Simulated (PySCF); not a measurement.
Exercise with solution: chemical shift, span and skew from a shielding tensor

Si(Me)(SiH3) (CH6Si2), SMILES C[Si][SiH3] (connectivity only; charge and spin as stated), neutral, multiplicity 1. Atoms are numbered in the order given.

```xyz
9

Si     1.0670     0.2301     0.2679
C      0.0590     1.8376     0.0633
H     -0.9875     1.8000     0.4099
H      0.0122     1.9981    -1.0342
H      0.5599     2.7164     0.4979
Si    -0.7954    -1.1708    -0.2243
H     -0.4691    -2.5953    -0.5359
H     -1.6272    -0.6188    -1.3422
H     -1.6437    -1.1556     1.0148
```

Geometry optimised at ωB97X-D3(BJ)/def2-SVP.

GIAO shieldings from HF/pcSseg-1 (PySCF), non-relativistic, no solvent. The symmetric part of the tensor of Si6 has the principal values 436.1, 482.7, 518.7 ppm. The same nucleus in TMS has σ = 393.8 ppm at this level (PySCF, at its B3LYP-D3(BJ)/def2-TZVP geometry).

Work out the isotropic shielding, the ²⁹Si shift against TMS, the span and the skew.


σ(iso) = (σ11 + σ22 + σ33)/3 = 479.2 ppm. δ = σ(ref) − σ(iso) = 393.8 − (479.2) = -85.4 ppm.
Span Ω = σ33 − σ11 = 82.6 ppm. Skew κ = 3(σ(iso) − σ22)/Ω = -0.13. Tumbling in solution averages the tensor to δ; in a static solid the shielding alone would spread this spin-1/2 line over Ω.
